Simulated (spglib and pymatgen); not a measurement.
**CuSeO$_{4}$ in Cmcm**

Space group Cmcm (No. 63); a = 5.5270 Å, b = 7.9337 Å, c = 6.5667 Å, α = β = γ = 90.00°

| atom | site | symmetry | x | y | z |
|---|---|---|---|---|---|
| Cu | 4a | 2/m.. | 0.0000 | 0.0000 | 0.0000 |
| Se | 4c | m2m | 0.0000 | 0.6517 | 0.2500 |
| O | 8f | m.. | 0.0000 | 0.2374 | 0.5369 |
| O | 8g | ..m | 0.2549 | 0.0287 | 0.2500 |

Task: How many optical modes are there at Γ, of which symmetry, and which show in IR and Raman spectra?

Result: Point group mmm, 12 atoms in the primitive cell, 36 modes. Γ = 5Ag + 4B1g + 2B2g + 4B3g + 3Au + 6B1u + 7B2u + 5B3u. Acoustic: B1u + B2u + B3u. IR active: 5B1u + 6B2u + 4B3u. Raman active: 5Ag + 4B1g + 2B2g + 4B3g. Silent: 3Au. (Labels as in phonopy's character tables, standard setting.)

Coordinates from mp-554109 of the Materials Project (computed, not measured). By spglib and pymatgen, symprec 0.01 Å.
